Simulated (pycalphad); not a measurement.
Solubility of Mg in hcp (Zn) Zn

All values are pycalphad results on the COST 507 light-alloy database (1999) (1 atm), not direct measurements. These are 1990s assessments: newer ones move some temperatures and phases. Kinetics are ignored, which matters at the lower temperatures.

Each column gives the Mg content (wt.%) of the matrix in two-phase equilibrium with that one phase alone, all others suspended, so the columns of phases that are not stable there are metastable solubilities; "dissolved" means that the alloy named is a single phase.

```csv
T (°C),against MG2ZN11,against LAVES_C14,against MG2ZN3,stable phases of Zn-3.546Mg (wt.%)
77,0.00033,0.00054,0.0069,hcp (Zn) + MG2ZN11
117,0.0012,0.0019,0.018,hcp (Zn) + MG2ZN11
157,0.0035,0.0052,0.040,hcp (Zn) + MG2ZN11
197,0.0086,0.012,0.077,hcp (Zn) + MG2ZN11
237,0.018,0.025,0.13,hcp (Zn) + MG2ZN11
277,0.034,0.045,0.21,hcp (Zn) + MG2ZN11
317,0.060,0.077,0.32,hcp (Zn) + MG2ZN11
357,0.097,0.12,0.46,hcp (Zn) + MG2ZN11
```

Question: Fit ln x(Mg) against 1/T for the solubility against MG2ZN11 (mole fractions, points under 5 at.%).

Answer: The slope gives Q ≈ 37 kJ per mole of dissolved Mg, with a prefactor of about 3.1; the line misses the points by up to 0.46 %.

Database names, with the compositions (at.%) that they take in these runs: MG2ZN11: Zn 85 Mg 15; LAVES_C14: Zn 67 Mg 33; MG2ZN3: Zn 60 Mg 40.
